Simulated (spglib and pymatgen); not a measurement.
Simulated powder pattern, Cu Kα, λ = 1.54184 Å (kinematic, ideal powder, no thermal factors, no anomalous dispersion; the 14 strongest lines at most, above 1 %, up to 2θ = 90°):

```csv
2θ (°),I/Imax (%)
12.91,100
31.41,47
32.33,24
35.77,45
38.18,70
44.05,54
47.42,28
53.43,14
55.34,39
57.08,12
67.67,6.8
69.22,12
73.30,12
80.53,26
```

Problem. Which structure gives this pattern?
A) As2Se3, P2₁/c (No. 14), a = 4.4907 Å, b = 10.3767 Å, c = 12.8293 Å, α = γ = 90.00°, β = 110.03°
B) Mo3Se4, R-3, hexagonal axes (No. 148), a = b = 9.6864 Å, c = 11.3579 Å, α = β = 90.00°, γ = 120.00°
C) MoSe2, R3m, hexagonal axes (No. 160), a = b = 3.3201 Å, c = 20.5794 Å, α = β = 90.00°, γ = 120.00°
D) SiSe2, P2₁/c (No. 14), a = 6.5028 Å, b = 17.3336 Å, c = 6.2540 Å, α = γ = 90.00°, β = 101.41°

Solution. C, MoSe2, R3m, hexagonal axes (No. 160), a = b = 3.3201 Å, c = 20.5794 Å, α = β = 90.00°, γ = 120.00°

Other candidates: As2Se3, DFT-relaxed, Materials Project mp-909; Mo3Se4, DFT-relaxed, Materials Project mp-21021; SiSe2, DFT-relaxed, Materials Project mp-1250007.

Coordinates from mp-7581 of the Materials Project (computed, not measured). Worked out with spglib and pymatgen to 0.01 Å.
